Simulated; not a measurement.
HCl$_{2}$Ge, charge +1, singlet, geometry from GFN2-xTB (a state made from the parent by changing its charge).

Here is a job for the program.
Input for the program:
```yaml
crystal:
  periodic: [false, false, false]
  atoms:
    - {symbol: Cl, position_ang: [-0.52926853, -1.75353596, 0.00950128]}
    - {symbol: Ge, position_ang: [0.51023595, 0.00349385, 0.01673165]}
    - {symbol: Cl, position_ang: [-0.55166456, 1.74622465, -0.03833428]}
    - {symbol: H, position_ang: [2.04831220, 0.01248926, -0.04525172]}
basis:
  gaussian:
    orbitals: STO-3G
hamiltonian:
  xc: {name: BHLYP}
total_charge: 1
```

Task: What does this run give for the total energy, number of basis functions?

Result: 
```yaml
total_energy: -2963.9351 Eh
number_of_basis_functions: 37
```
